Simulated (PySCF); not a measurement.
Gas-phase reaction: Mo2O6 + 2 O + 2 H2 ⇌ 2 MoO2(OH)2

Energies from PySCF, thermal terms from the rigid-rotor harmonic-oscillator model, ideal gas at 1 bar. † marks an energy on the PBE0/def2-TZVP geometry and frequencies; other levels use their own. Open shells (unrestricted): O (multiplicity 3, electronic degeneracy 9); the rest are closed-shell singlets. Spin-orbit splitting is ignored; it lowers the true energy and changes the entropy of O. B3LYP is the form with VWN-RPA correlation. Mo: scalar-relativistic def2 core potential, no spin-orbit coupling. No R ln 2 is added for the mirror-image form of MoO2(OH)2. The harmonic model lacks anharmonicity and excited electronic states, which grow with temperature; levels with a mode under 35 cm⁻¹ are left out. Soft modes under 120 cm⁻¹ make the harmonic entropy rough for Mo2O6.

ΔH° and ΔS° at 298 K: B3LYP/def2-TZVP† -1069 kJ, -306 J/K; M06-2X/def2-TZVP† -1093 kJ, -306 J/K; PBE/def2-SVP -1162 kJ, -305 J/K; PBE/def2-TZVP† -1135 kJ, -306 J/K; PBE0/def2-QZVP† -1095 kJ, -306 J/K.

Question: With the heat capacities included, give log10 K (1 bar) at 600, 800, 1400, 1800, 2500 K from B3LYP/def2-TZVP†, M06-2X/def2-TZVP†, PBE/def2-SVP, PBE/def2-TZVP†, PBE0/def2-QZVP†.

Answer: 
```csv
T (K),B3LYP/def2-TZVP†,M06-2X/def2-TZVP†,PBE/def2-SVP,PBE/def2-TZVP†,PBE0/def2-QZVP†
600,76.9,79.0,85.0,82.6,79.1
800,53.5,55.1,59.6,57.8,55.2
1400,23.4,24.3,27.0,25.9,24.4
1800,14.5,15.2,17.3,16.4,15.3
2500,5.8,6.4,7.9,7.2,6.4
```
